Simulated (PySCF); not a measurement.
CH$_{6}$BCl$_{2}$N (SMILES CB(Cl)Cl.N), singlet, geometry from GFN2-xTB; CASSCF(2,2)+NEVPT2/STO-3G run with PySCF.

Here is a job for PySCF.
```python
from pyscf import gto, scf, mcscf, mrpt
import numpy

mol = gto.M(
    atom='''
B    -0.20955592   -0.09972440   -0.19643336
Cl    0.18357349    1.68985002   -0.02271410
Cl    0.24872330   -1.06128021    1.30446514
C    -1.67922837   -0.40807539   -0.76347423
H    -1.86989437    0.11446416   -1.69841062
H    -2.44756922   -0.08896472   -0.06426778
H    -1.83233281   -1.47167627   -0.93323686
N     0.91955334   -0.60050820   -1.28994257
H     0.84349321   -1.60541892   -1.43886443
H     1.83580494   -0.38826663   -0.89496155
H     0.80772938   -0.09519268   -2.16741624
''',
    basis='sto-3g',
    verbose=4,
)

mf = scf.RHF(mol)
mf.kernel()
mc = mcscf.CASSCF(mf, 2, 2)
mc.fix_spin_(ss=0.0)
mc.kernel()
occ = numpy.linalg.eigvalsh(mc.fcisolver.make_rdm1(mc.ci, mc.ncas, mc.nelecas))[::-1]
ss = mc.fcisolver.spin_square(mc.ci, mc.ncas, mc.nelecas)[0]
print('natural occupations', occ.round(4), ' <S^2>', round(ss, 4))
e2 = mrpt.NEVPT(mc).kernel()
print('E(NEVPT2) = %.10f' % (mc.e_tot + e2))
```

What the program printed (banner, timings and long lists left out):

```
PySCF version 2.14.0

[INPUT] verbose = 4
[INPUT] num. atoms = 11
[INPUT] num. electrons = 58
[INPUT] charge = 0
[INPUT] spin (= nelec alpha-beta = 2S) = 0
[INPUT] symmetry False subgroup None
[INPUT] Mole.unit = angstrom
[INPUT] Symbol           X                Y                Z      unit          X                Y                Z       unit  Magmom
[INPUT]  1 B     -0.209555920000  -0.099724400000  -0.196433360000 AA   -0.396003296581  -0.188451803937  -0.371205252128 Bohr   0.0
[INPUT]  2 Cl     0.183573490000   1.689850020000  -0.022714100000 AA    0.346903619831   3.193353729391  -0.042923428166 Bohr   0.0
[INPUT]  3 Cl     0.248723300000  -1.061280210000   1.304465140000 AA    0.470018917798  -2.005528938321   2.465081853642 Bohr   0.0
[INPUT]  4 C     -1.679228370000  -0.408075390000  -0.763474230000 AA   -3.173281719900  -0.771150725275  -1.442757197863 Bohr   0.0
[INPUT]  5 H     -1.869894370000   0.114464160000  -1.698410620000 AA   -3.533588241166   0.216305913478  -3.209530918853 Bohr   0.0
[INPUT]  6 H     -2.447569220000  -0.088964720000  -0.064267780000 AA   -4.625235496715  -0.168118955549  -0.121448502834 Bohr   0.0
[INPUT]  7 H     -1.832332810000  -1.471676270000  -0.933236860000 AA   -3.462607179955  -2.781065094321  -1.763562074749 Bohr   0.0
[INPUT]  8 N      0.919553340000  -0.600508200000  -1.289942570000 AA    1.737703969529  -1.134796033556  -2.437638173718 Bohr   0.0
[INPUT]  9 H      0.843493210000  -1.605418920000  -1.438864430000 AA    1.593971154830  -3.033802073995  -2.719059703078 Bohr   0.0
[INPUT] 10 H      1.835804940000  -0.388266630000  -0.894961550000 AA    3.469168554724  -0.733717594008  -1.691232221516 Bohr   0.0
[INPUT] 11 H      0.807729380000  -0.095192680000  -2.167416240000 AA    1.526387310965  -0.179888094263  -4.095823091535 Bohr   0.0

nuclear repulsion = 282.485807648953
number of shells = 25
number of NR pGTOs = 117
number of NR cGTOs = 39
basis = sto-3g
ecp = {}

******** <class 'pyscf.scf.hf.RHF'> ********
method = RHF
initial guess = minao
damping factor = 0
level_shift factor = 0
DIIS = <class 'pyscf.scf.diis.CDIIS'>
diis_start_cycle = 1
diis_space = 8
diis_damp = 0
SCF conv_tol = 1e-09
SCF conv_tol_grad = None
SCF max_cycles = 50
direct_scf = True
direct_scf_tol = 1e-13
Set gradient conv threshold to 3.16228e-05
Initial guess from minao.
init E= -1028.24688740518
  HOMO = -0.339358979801399  LUMO = 0.272321682553974  gap/eV = 16.64468
cycle= 1 E= -1028.24007652762  delta_E= 0.00681  |g|= 0.353  |ddm|= 3.71
  HOMO = -0.302144103282016  LUMO = 0.404931238593263  gap/eV = 19.24050
cycle= 2 E= -1028.30476349126  delta_E= -0.0647  |g|= 0.0987  |ddm|= 0.803
  HOMO = -0.324200085363058  LUMO = 0.461583060404205  gap/eV = 21.38225
cycle= 3 E= -1028.30903609351  delta_E= -0.00427  |g|= 0.0274  |ddm|= 0.172
  HOMO = -0.332844976429767  LUMO = 0.452854896328212  gap/eV = 21.37998
cycle= 4 E= -1028.3095239911  delta_E= -0.000488  |g|= 0.00387  |ddm|= 0.0758
  HOMO = -0.332988297737907  LUMO = 0.452599914789349  gap/eV = 21.37694
cycle= 5 E= -1028.30953254166  delta_E= -8.55e-06  |g|= 0.00088  |ddm|= 0.00882
  HOMO = -0.333047006734613  LUMO = 0.452818018409779  gap/eV = 21.38448
cycle= 6 E= -1028.30953301719  delta_E= -4.76e-07  |g|= 0.000143  |ddm|= 0.00221
  HOMO = -0.333081669553675  LUMO = 0.452804345536541  gap/eV = 21.38505
cycle= 7 E= -1028.30953302898  delta_E= -1.18e-08  |g|= 2.1e-05  |ddm|= 0.000357
  HOMO = -0.333082617429761  LUMO = 0.452801188927586  gap/eV = 21.38499
cycle= 8 E= -1028.30953302927  delta_E= -2.88e-10  |g|= 3.09e-06  |ddm|= 5.81e-05
  HOMO = -0.333082854522668  LUMO = 0.452801270619648  gap/eV = 21.38500
Extra cycle  E= -1028.30953302928  delta_E= -6.37e-12  |g|= 9.46e-07  |ddm|= 6.53e-06
converged SCF energy = -1028.30953302928

******** <class 'pyscf.mcscf.mc1step.CASSCF'> ********
CAS (1e+1e, 2o), ncore = 28, nvir = 9
max_cycle_macro = 50
max_cycle_micro = 4
conv_tol = 1e-07
conv_tol_grad = None
orbital rotation max_stepsize = 0.02
orbital rotation threshold for CI restart = 0.01
augmented hessian ah_max_cycle = 30
augmented hessian ah_conv_tol = 1e-12
augmented hessian ah_linear dependence = 1e-14
augmented hessian ah_level shift = 1e-08
augmented hessian ah_start_tol = 2.5
augmented hessian ah_start_cycle = 3
augmented hessian ah_grad_trust_region = 3
kf_trust_region = 3
kf_interval = 4
ci_response_space = 4
ci_grad_trust_region = 3
with_dep4 0
natorb = False
canonicalization = True
sorting_mo_energy = False
ao2mo_level = 2
internal_rotation = False
******** <class 'pyscf.fci.addons.SpinPenaltyFCISolver'> ********
max. cycles = 50
conv_tol = 1e-08
davidson only = True
linear dependence = 1e-12
level shift = 0.001
max iter space = 12
nroots = 1
pspace_size = 400
spin = None
CASCI E = -1028.30973087159  S^2 = 0.0000000
Set conv_tol_grad to 0.000316228
macro iter   1 ( 21 JK    4 micro), CASSCF E = -1028.31010235422  dE = -3.71482636e-04  S^2 = 0.0000000
               |grad[o]|=0.00121  |grad[c]|=0.00725  |ddm|=0.000426  |maxRot[o]|=0.159
macro iter   2 ( 21 JK    4 micro), CASSCF E = -1028.31059228000  dE = -4.89925781e-04  S^2 = 0.0000000
               |grad[o]|=0.00206  |grad[c]|=0.0111  |ddm|=0.000881  |maxRot[o]|=0.118
macro iter   3 ( 21 JK    4 micro), CASSCF E = -1028.31227382729  dE = -1.68154729e-03  S^2 = 0.0000000
               |grad[o]|=0.00278  |grad[c]|=0.0311  |ddm|=0.0154  |maxRot[o]|=0.203
macro iter   4 ( 21 JK    4 micro), CASSCF E = -1028.31573223666  dE = -3.45840937e-03  S^2 = 0.0000000
               |grad[o]|=0.00468  |grad[c]|=0.0148  |ddm|=0.00713  |maxRot[o]|=0.223
macro iter   5 ( 21 JK    4 micro), CASSCF E = -1028.31739379484  dE = -1.66155819e-03  S^2 = 0.0000000
               |grad[o]|=0.00754  |grad[c]|=0.012  |ddm|=0.00551  |maxRot[o]|=0.166
macro iter   6 ( 21 JK    4 micro), CASSCF E = -1028.31821848130  dE = -8.24686457e-04  S^2 = 0.0000000
               |grad[o]|=0.00641  |grad[c]|=0.0168  |ddm|=0.00408  |maxRot[o]|=0.0724
macro iter   7 ( 20 JK    4 micro), CASSCF E = -1028.31842359013  dE = -2.05108830e-04  S^2 = 0.0000000
               |grad[o]|=0.00546  |grad[c]|=0.00691  |ddm|=0.00359  |maxRot[o]|=0.0325
macro iter   8 ( 21 JK    4 micro), CASSCF E = -1028.31840416389  dE =  1.94262386e-05  S^2 = 0.0000000
               |grad[o]|=0.00515  |grad[c]|=0.00663  |ddm|=0.0023  |maxRot[o]|=0.0468
macro iter   9 ( 21 JK    4 micro), CASSCF E = -1028.31899904776  dE = -5.94883865e-04  S^2 = 0.0000000
               |grad[o]|=0.00529  |grad[c]|=0.00484  |ddm|=0.00299  |maxRot[o]|=0.049
macro iter  10 ( 21 JK    4 micro), CASSCF E = -1028.31965787647  dE = -6.58828713e-04  S^2 = 0.0000000
               |grad[o]|=0.00402  |grad[c]|=0.00202  |ddm|=0.00113  |maxRot[o]|=0.0874
macro iter  11 ( 15 JK    4 micro), CASSCF E = -1028.31975549252  dE = -9.76160527e-05  S^2 = 0.0000000
               |grad[o]|=0.00193  |grad[c]|=0.00308  |ddm|=0.000843  |maxRot[o]|=0.0268
macro iter  12 ( 11 JK    4 micro), CASSCF E = -1028.31982579308  dE = -7.03005612e-05  S^2 = 0.0000000
               |grad[o]|=0.00127  |grad[c]|=0.00125  |ddm|=0.000251  |maxRot[o]|=0.0302
macro iter  13 (  3 JK    1 micro), CASSCF E = -1028.31983311956  dE = -7.32647345e-06  S^2 = 0.0000000
               |grad[o]|=0.000404  |grad[c]|=0.00018  |ddm|=4.65e-05  |maxRot[o]|=0.0136
macro iter  14 (  1 JK    1 micro), CASSCF E = -1028.31983311956  dE = -5.68434189e-12  S^2 = 0.0000000
               |grad[o]|=1.54e-05  |grad[c]|=2.05e-06  |ddm|=4.97e-06  |maxRot[o]|=    0
1-step CASSCF converged in  14 macro (239 JK  50 micro) steps
CASSCF canonicalization
Density matrix diagonal elements [1.98409648 0.01590352]
CASSCF energy = -1028.31983311956
CASCI E = -1028.31983311956  E(CI) = -1.54518671500250  S^2 = 0.0000000
natural occupations [1.9844 0.0156]  <S^2> 0.0

******** <class 'pyscf.mrpt.nevpt2.NEVPT'> ********
NEVPT2 (1e+1e, 2o), ncore = 28, nvir = 9
root = 0
Natural occ [1.98437527 0.01562473]
Natural orbital (expansion on meta-Lowdin AOs) in CAS space
               #1        #2
0 B 1s          -0.00360  -0.01063
0 B 2s           0.30150   0.44250
0 B 2px          0.12941   0.17259
0 B 2py         -0.21554  -0.30397
0 B 2pz          0.39938   0.56019
1 Cl 1s         -0.00005  -0.00008
1 Cl 2s          0.00129   0.00136
1 Cl 3s         -0.01529  -0.02342
1 Cl 2px         0.00017   0.00026
1 Cl 2py        -0.00166  -0.00266
1 Cl 2pz         0.00112   0.00196
1 Cl 3px        -0.00274  -0.01347
1 Cl 3py         0.00643   0.08679
1 Cl 3pz        -0.00744  -0.08341
2 Cl 1s          0.00006  -0.00050
2 Cl 2s          0.00174   0.00730
2 Cl 3s          0.03765  -0.21552
2 Cl 2px         0.00269  -0.00333
2 Cl 2py        -0.00558   0.00705
2 Cl 2pz         0.00833  -0.01059
2 Cl 3px        -0.21923   0.14047
2 Cl 3py         0.45208  -0.29319
2 Cl 3pz        -0.65428   0.43058
3 C 1s           0.00069   0.00076
3 C 2s          -0.02056  -0.01976
3 C 2px         -0.02528  -0.02694
3 C 2py         -0.01157   0.00323
3 C 2pz          0.00150  -0.02906
4 H 1s           0.02517   0.06404
5 H 1s          -0.00706  -0.02351
6 H 1s          -0.00875  -0.02455
7 N 1s           0.00067   0.00078
7 N 2s          -0.02715  -0.03799
7 N 2px          0.01270   0.03423
7 N 2py         -0.00625  -0.01103
7 N 2pz         -0.00991  -0.04707
8 H 1s          -0.00734  -0.01367
9 H 1s          -0.01098  -0.02167
10 H 1s          0.02839   0.04744
<CAS-nat-orb|mo-hf>  29     24       0.45061146
<CAS-nat-orb|mo-hf>  29     25      -0.58971759
<CAS-nat-orb|mo-hf>  30     30       0.58429785
<CAS-nat-orb|mo-hf>  30     31      -0.58274454
Sr    (-1)',   E = -0.00000000069340
Si    (+1)',   E = -0.00000000001844
Sijrs (0)  ,   E = -0.13526815956414
Sijr  (+1) ,   E = -0.00389934549629
Srsi  (-1) ,   E = -0.00120503636741
Srs   (-2) ,   E = -0.00015453955569
Sij   (+2) ,   E = -0.00083057990813
Sir   (0)' ,   E = -0.00834751465783
Nevpt2 Energy = -0.149705176261326
E(NEVPT2) = -1028.4695382958
```
